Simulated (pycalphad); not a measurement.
Source of the numbers: pycalphad with the COST 507 light-alloy database (1999); pressure 1 atm. These are 1990s assessments: newer ones move some temperatures and phases. Diffusion is slow at the low end, where real alloys seldom reach equilibrium.

Question: How does the equilibrium phase assembly of Cu-2.4Ni (at.%) change on cooling from 1950 K to 500 K?

Answer: 
| T (K) | phases above | phases below |
|---|---|---|
| 1372.4 | LIQUID | FCC_A1 + LIQUID |
| 1367.3 | FCC_A1 + LIQUID | FCC_A1 |
Changes were sought between steps of 50 K, so a narrower field can be missed.

FCC_A1 is fcc.
